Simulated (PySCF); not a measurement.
Gas-phase reaction: 2 GaCl2 + 2 BrCl → 2 GaBr + 3 Cl2

Energies from PySCF, thermal terms from the rigid-rotor harmonic-oscillator model, ideal gas at 1 bar. † marks an energy on the PBE0/def2-TZVP geometry and frequencies; other levels use their own. CCSD(T) freezes the core. 6-31G* has spherical d functions here. Open shells (unrestricted): GaCl2 (multiplicity 2); the rest are closed-shell singlets. Br, Ga: all electrons, no relativistic terms. GaCl2: computed as isolated molecules; such fragments, hydroxides, amides, oligomers or adducts are transient or little studied in the gas. CCSD(T) isn't extrapolated to the basis-set limit; its ΔH°(298 K) is 282.9 kJ in def2-SVP and 255.0 kJ in def2-TZVPP. The harmonic model lacks anharmonicity and excited electronic states, which grow with temperature; levels with a mode under 35 cm⁻¹ are left out. Soft modes under 120 cm⁻¹ make the harmonic entropy rough for GaCl2.

ΔH° and ΔS° at 298 K: CCSD(T)/def2-SVP† 283 kJ, 87 J/K; CCSD(T)/def2-TZVPP† 255 kJ, 87 J/K; HF/6-31G* 341 kJ, 91 J/K.

**Question.** With the heat capacities included, give log10 K (1 bar) at 500, 600, 1400, 1800, 2500 K from CCSD(T)/def2-SVP†, CCSD(T)/def2-TZVPP†, HF/6-31G*.

**Answer.** 
```tsv
T (K)	CCSD(T)/def2-SVP†	CCSD(T)/def2-TZVPP†	HF/6-31G*
500	-25.0	-22.1	-30.9
600	-20.1	-17.7	-25.0
1400	-6.1	-5.1	-8.1
1800	-3.8	-3.0	-5.3
2500	-1.6	-1.0	-2.6
```
